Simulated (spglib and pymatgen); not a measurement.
**Y₅BiPd₂ in I4/mcm**

Space group I4/mcm (No. 140); a = 7.834 Å, b = 7.834 Å, c = 13.744 Å, α = 90.00°, β = 90.00°, γ = 90.00°

| atom | site | symmetry | x | y | z |
|---|---|---|---|---|---|
| Y | 4c | 4/m.. | 0.0000 | 0.0000 | 0.0000 |
| Y | 16l | ..m | 0.3457 | 0.1543 | 0.1403 |
| Bi | 4a | 422 | 0.0000 | 0.0000 | 0.2500 |
| Pd | 8h | m.2m | 0.1376 | 0.3624 | 0.0000 |

In the conventional cell, repeated periodically, the Bi atom at (0.0000, 0.0000, 0.2500) of the first cell is replaced by Sc; no atom relaxes.

**Question.** Give the symmetry of the changed crystal and its independent sites.

**Answer.** Tetragonal, point group 422 (order 8, from 16), Pearson symbol tP32. Geometry alone; nothing is said of energy. Sites in one of the equivalent settings:

Space group P422 (No. 89); a = b = 7.834 Å, c = 13.744 Å, α = β = γ = 90.00°

| atom | site | symmetry | x | y | z |
|---|---|---|---|---|---|
| Y | 2g | 4.. | 0.0000 | 0.0000 | 0.2500 |
| Y | 2h | 4.. | 0.5000 | 0.5000 | 0.2500 |
| Y | 8p | 1 | 0.1543 | 0.3457 | 0.1097 |
| Sc | 1a | 422 | 0.0000 | 0.0000 | 0.0000 |
| Bi | 1c | 422 | 0.5000 | 0.5000 | 0.0000 |
| Pd | 8p | 1 | 0.3624 | 0.1376 | 0.2500 |
| Y | 8p | 1 | 0.1543 | 0.3457 | 0.3903 |
| Bi | 1d | 422 | 0.5000 | 0.5000 | 0.5000 |
| Bi | 1b | 422 | 0.0000 | 0.0000 | 0.5000 |

Coordinates from mp-1207753 of the Materials Project (computed, not measured). Analysis: spglib and pymatgen, 0.01 Å.
